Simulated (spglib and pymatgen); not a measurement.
Ba$_{2}$LaTaO$_{6}$ in C2/m

Space group C2/m (No. 12); a = 10.5441 Å, b = 6.0937 Å, c = 6.1706 Å, α = γ = 90.00°, β = 125.19°

| atom | site | symmetry | x | y | z |
|---|---|---|---|---|---|
| Ba | 4i | m | 0.2481 | 0.0000 | 0.7421 |
| La | 2a | 2/m | 0.0000 | 0.0000 | 0.0000 |
| Ta | 2d | 2/m | 0.0000 | 0.5000 | 0.5000 |
| O | 8j | 1 | 0.0366 | 0.2691 | 0.3113 |
| O | 4i | m | 0.2734 | 0.0000 | 0.2067 |

Problem. Expand the sites to the full conventional cell.

Solution. 20 atoms, in fractional coordinates:

```tsv
atom	x	y	z
Ba	0.2481	0.0000	0.7421
Ba	0.2519	0.5000	0.2579
Ba	0.7481	0.5000	0.7421
Ba	0.7519	0.0000	0.2579
La	0.0000	0.0000	0.0000
La	0.5000	0.5000	0.0000
Ta	0.0000	0.5000	0.5000
Ta	0.5000	0.0000	0.5000
O	0.0366	0.2691	0.3113
O	0.0366	0.7309	0.3113
O	0.4634	0.2309	0.6887
O	0.4634	0.7691	0.6887
O	0.5366	0.2309	0.3113
O	0.5366	0.7691	0.3113
O	0.9634	0.2691	0.6887
O	0.9634	0.7309	0.6887
O	0.2266	0.5000	0.7933
O	0.2734	0.0000	0.2067
O	0.7266	0.0000	0.7933
O	0.7734	0.5000	0.2067
```

The structure is the DFT-relaxed one (GGA, GGA+U or r2SCAN) of Materials Project entry mp-13055. Analysis: spglib and pymatgen, 0.01 Å.
